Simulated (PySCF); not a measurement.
Gas-phase reaction: CH3OH + 6 C2H2 (acetylene) ⇌ CO + 4 C3H4 (allene)

Method: PySCF energies (xtb for GFN2) plus ideal-gas RRHO corrections (1 bar). Table values come from the NASA 1993 polynomials. † marks an energy on the PBE0/def2-TZVP geometry and frequencies; other levels use their own. 6-31G* has spherical d functions here. All species are closed-shell singlets. B3LYP is the form with VWN-RPA correlation.

| level | ΔH°(298 K), kJ |
|---|---|
| table | -515.1 |
| B3LYP/6-31G* | ? |
| B3LYP/def2-TZVP† | ? |
| GFN2-xTB | -391.4 |
| HF/def2-TZVP† | -548.5 |
| PBE/def2-TZVP† | -649.5 |
| PBE0/def2-QZVP† | ? |
| PBE0/def2-TZVP | ? |
| LDA/def2-TZVP† | -727.2 |

### Question
What belongs in the gaps?

### Answer

- B3LYP/6-31G*, ΔH°(298 K), kJ: -687.7
- B3LYP/def2-TZVP†, ΔH°(298 K), kJ: -592.0
- PBE0/def2-QZVP†, ΔH°(298 K), kJ: -637.8
- PBE0/def2-TZVP, ΔH°(298 K), kJ: -651.2
